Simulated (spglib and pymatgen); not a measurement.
## BaFeO$_{3}$ in P6₃/mmc

Space group P6₃/mmc (No. 194); a = 5.644 Å, b = 5.644 Å, c = 13.690 Å, α = 90.00°, β = 90.00°, γ = 120.00°

```tsv
atom	site	symmetry	x	y	z
Ba	2b	-6m2	0.0000	0.0000	0.2500
Ba	4f	3m.	0.3333	0.6667	0.0905
Fe	2a	-3m.	0.0000	0.0000	0.0000
Fe	4f	3m.	0.6667	0.3333	0.1559
O	6h	mm2	0.5223	0.0445	0.2500
O	12k	.m.	0.3448	0.1724	0.0833
```

All O atoms are moved by 0.15 Å along [110], the rest is kept.

Problem. Give the symmetry of the changed crystal and its independent sites.

Solution. Orthorhombic, point group mm2 (order 4, from 24), Pearson symbol oS60. (No energy is implied.) Sites in one of the equivalent settings:

Space group Ama2 (No. 40); a = 13.690 Å, b = 9.777 Å, c = 5.644 Å, α = 90.00°, β = 90.00°, γ = 90.00°

```csv
atom,site,symmetry,x,y,z
Ba,4b,m..,0.2500,0.0000,0.0000
Ba,8c,1,0.0905,0.3333,0.0000
Fe,4a,..2,0.0000,0.0000,0.0000
Fe,8c,1,0.1559,0.1667,0.5000
O,4b,m..,0.2500,0.2389,0.7432
O,4b,m..,0.2500,0.2389,0.3100
O,4b,m..,0.2500,0.0223,0.5266
O,8c,1,0.0833,0.0862,0.2852
O,8c,1,0.0833,0.0862,0.7680
O,8c,1,0.5833,0.1724,0.0266
```

The structure is the DFT-relaxed one (GGA, GGA+U or r2SCAN) of Materials Project entry mp-1192651. Worked out with spglib and pymatgen to 0.01 Å.
